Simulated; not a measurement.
# Converging the k-point mesh: BeS (F-43m, 2 atoms in the cell)

```xyz
2
Lattice="0.0000 2.4277 2.4277 2.4277 0.0000 2.4277 2.4277 2.4277 0.0000" Properties=species:S:1:pos:R:3 pbc="T T T"
Be     0.0000     0.0000     0.0000
S      1.2138     1.2138     1.2138
```

Level of theory: PBE (plane waves, PAW).

Base settings: basis.ecutwfc = 30.9 Ry; kpoints.mp_grid.grid = 9 9 9; hamiltonian.xc = pbe; hamiltonian.pseudopotentials = {kind: paw} (the program's default PAW files); scf.occupations.method = fermi_dirac; scf.occupations.width = 0.0007 Ry.

The second cell is the first with its lattice scaled by 0.98.

Only quantities that move along the ladder and can be compared are tabulated.

The count of work is k-points × plane waves × bands × iterations; it is no time. 

The starting cell has typed, rounded lattice constants, without a prior relaxation at this level. Its lattice was rescaled by up to half a per cent. The program's pressure includes its estimate of the finite-basis (Pulay) stress.

| kpoints.mp_grid.grid | free energy less the last step's (meV/atom) | energy of the compressed cell less the first (meV/atom) | pressure (GPa) | gap on the mesh (eV) | count of work / last |
|---|---|---|---|---|---|
| 2 2 2 | 757.51 | 85.44 | 12.26 | 2.944 | 0.0066 |
| 3 3 3 | 122.27 | 35.41 | 3.39 | 3.796 | 0.0088 |
| 4 4 4 | 25.16 | 26.09 | 1.76 | 3.105 | 0.018 |
| 5 5 5 | 5.78 | 23.81 | 1.36 | 3.404 | 0.022 |
| 6 6 6 | 1.43 | 23.19 | 1.26 | 3.116 | 0.035 |
| 7 7 7 | 0.37 | 23.02 | 1.23 | 3.269 | 0.044 |
| 8 8 8 | 0.10 | 22.97 | 1.22 | 3.117 | 0.064 |
| 9 9 9 | 0.03 | 22.95 | 1.22 | 3.210 | 0.077 |
| 10 10 10 | 0.01 | 22.95 | 1.21 | 3.117 | 0.10 |
| 11 11 11 | 0.00 | 22.94 | 1.21 | 3.180 | 0.12 |
| 12 12 12 | 0.00 | 22.94 | 1.21 | 3.117 | 0.16 |
| 14 14 14 | 0.00 | 22.94 | 1.21 | 3.117 | 0.23 |
| 15 15 15 | 0.00 | 22.94 | 1.21 | 3.151 | 0.26 |
| 17 17 17 | 0.00 | 22.94 | 1.21 | 3.144 | 0.36 |
| 19 19 19 | 0.00 | 22.94 | 1.21 | 3.138 | 0.48 |
| 21 21 21 | 0.00 | 22.94 | 1.21 | 3.135 | 0.63 |
| 23 23 23 | 0.00 | 22.94 | 1.21 | 3.132 | 0.80 |
| 25 25 25 | 0.00 | 22.94 | 1.21 | 3.130 | 1.0 |

Coarsest kpoints.mp_grid.grid that holds the pressure within 0.5 GPa of the last step, with all finer ones: 5 5 5, at 0.022 of the last step's count of work; the step before is off by 0.54 GPa.

Coarsest kpoints.mp_grid.grid that holds the energy of the compressed cell less the first within 1 meV/atom of the last step, with all finer ones: 5 5 5, at 0.022 of the last step's count of work; the step before is off by 3.1 meV/atom.

The energy difference between the two cells stays within 1 meV/atom of the last step's from 5 5 5 on, the total only from 7 7 7 on: much of the error is common to both cells and cancels.

The gap on the mesh jumps up and down from mesh to mesh; it is no smooth measure of convergence.

Keys are those of the program.
